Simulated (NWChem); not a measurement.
```json
[
 {"": "A", "SMILES": "C=C=CCN", "formula": "C4H7N", "geometry optimised at": "PBE0/def2-SVP"},
 {"": "B", "SMILES": "O1CS[C@@H]1C", "formula": "C3H6OS", "geometry optimised at": "PBE0/def2-SVP"},
 {"": "C", "SMILES": "CCSC=O", "formula": "C3H6OS", "geometry optimised at": "PBE0/def2-SVP"},
 {"": "D", "SMILES": "NCCC#C", "formula": "C4H7N", "geometry optimised at": "PBE0/def2-SVP"}
]
```

Question: Rank by dipole moment, lowest first, as NWChem gives it at PBE/def2-TZVP. Flexible species stand in one conformer each, which need not be the lowest.

Answer: B (0.43 D), A (0.88 D), D (1.23 D), C (1.60 D)
